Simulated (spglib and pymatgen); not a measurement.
```cif
data_Ge8Ni4Pr4
_chemical_formula_sum 'Pr4 Ni4 Ge8'
_space_group_name_H-M_alt 'Cmcm'
_space_group_IT_number 63
_space_group_name_Hall '-C 2c 2'
_cell_length_a 4.27711
_cell_length_b 16.73446
_cell_length_c 4.20443
_cell_angle_alpha 90.000
_cell_angle_beta 90.000
_cell_angle_gamma 90.000
loop_
_atom_site_label
_atom_site_type_symbol
_atom_site_symmetry_multiplicity
_atom_site_Wyckoff_symbol
_atom_site_fract_x
_atom_site_fract_y
_atom_site_fract_z
_atom_site_occupancy
Pr1 Pr 4 c 0.00000 0.10824 0.25000 1
Ni1 Ni 4 c 0.00000 0.31721 0.25000 1
Ge1 Ge 4 c 0.00000 0.25015 0.75000 1
Ge2 Ge 4 c 0.00000 0.45662 0.25000 1
```

### Question
What layers does a cut along (010) meet, and what is the surface unit cell?

### Answer
Surface mesh 4.204 Å × 4.277 Å, angle 90.0°, area 17.98 Å². The stacking repeats (up to a lateral shift) every 8.367 Å. Layers (atoms within 0.1 Å grouped), per mesh:

```
layer  height (Å)  atoms  gap to next (Å)
-----  ----------  -----  ---------------
1            0.00     Ge             1.09
2            1.09     Pr             1.25
3            2.33     Ni             1.12
4            3.46    Ge2             1.12
5            4.58     Ni             1.25
6            5.83     Pr             1.09
7            6.92     Ge             1.45
```

The structure is the DFT-relaxed one (GGA, GGA+U or r2SCAN) of Materials Project entry mp-975655. Worked out with spglib and pymatgen to 0.01 Å.
